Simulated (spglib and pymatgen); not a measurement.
## Te$_{2}$Mo in P-3m1

Space group P-3m1 (No. 164); a = b = 3.561 Å, c = 38.990 Å, α = β = 90.00°, γ = 120.00°

```csv
atom,site,symmetry,x,y,z
Te,2d,3m.,0.6667,0.3333,0.1401
Te,2d,3m.,0.3333,0.6667,0.2364
Te,2d,3m.,0.3333,0.6667,0.3282
Te,2d,3m.,0.6667,0.3333,0.0482
Mo,2d,3m.,0.6667,0.3333,0.2823
Mo,2d,3m.,0.3333,0.6667,0.0941
```

In the conventional cell, repeated periodically, the Te atom at (0.3333, 0.6667, 0.3282) of the first cell is replaced by Sc; no atom relaxes.

### Question
What space group results, and how do the sites split?

### Answer
Trigonal, point group 3m (order 6, from 12), Pearson symbol hP12. (No energy is implied.) Sites in one of the equivalent settings:

Space group P3m1 (No. 156); a = b = 3.561 Å, c = 38.990 Å, α = β = 90.00°, γ = 120.00°

```
atom  site  symmetry       x       y       z
----  ----  --------  ------  ------  ------
Te      1b       3m.  0.3333  0.6667  0.8599
Te      1c       3m.  0.6667  0.3333  0.1401
Te      1b       3m.  0.3333  0.6667  0.2364
Te      1c       3m.  0.6667  0.3333  0.7636
Te      1c       3m.  0.6667  0.3333  0.6718
Sc      1b       3m.  0.3333  0.6667  0.3282
Te      1c       3m.  0.6667  0.3333  0.0482
Te      1b       3m.  0.3333  0.6667  0.9518
Mo      1b       3m.  0.3333  0.6667  0.7177
Mo      1c       3m.  0.6667  0.3333  0.2823
Mo      1b       3m.  0.3333  0.6667  0.0941
Mo      1c       3m.  0.6667  0.3333  0.9059
```

Coordinates from mp-1030319 of the Materials Project (computed, not measured). Analysis: spglib and pymatgen, 0.01 Å.
